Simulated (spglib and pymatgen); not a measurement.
Simulated powder pattern, Cu Kα1, λ = 1.54056 Å (kinematic, ideal powder, no thermal factors, no anomalous dispersion; the 14 strongest lines at most, above 1 %, up to 2θ = 90°):

| 2θ (°) | I/Imax (%) |
|---|---|
| 14.73 | 70 |
| 15.49 | 100 |
| 26.51 | 81 |
| 26.93 | 44 |
| 27.64 | 34 |
| 29.06 | 27 |
| 30.35 | 46 |
| 31.06 | 97 |
| 31.27 | 33 |
| 31.77 | 27 |
| 33.67 | 30 |
| 47.20 | 30 |
| 47.85 | 41 |
| 51.87 | 26 |

### Question
To which candidate does the pattern belong?
(A) AsSe, P2₁/c (No. 14), a = 6.9186 Å, b = 14.3851 Å, c = 10.2450 Å, α = γ = 90.00°, β = 113.20°
(B) MoSe2, P-3m1 (No. 164), a = b = 3.3211 Å, c = 22.8938 Å, α = β = 90.00°, γ = 120.00°
(C) WSe2, P-6m2 (No. 187), a = b = 3.3181 Å, c = 29.7395 Å, α = β = 90.00°, γ = 120.00°
(D) Tl3As, P6₃/mmc (No. 194), a = b = 7.6073 Å, c = 4.7241 Å, α = β = 90.00°, γ = 120.00°

### Answer
A, AsSe, P2₁/c (No. 14), a = 6.9186 Å, b = 14.3851 Å, c = 10.2450 Å, α = γ = 90.00°, β = 113.20°

Other candidates: Tl3As, DFT-relaxed, Materials Project mp-1187593; WSe2, DFT-relaxed, Materials Project mp-1025572; MoSe2, DFT-relaxed, Materials Project mp-1023940.

Structure: Materials Project mp-542570, relaxed with DFT. Worked out with spglib and pymatgen to 0.01 Å.
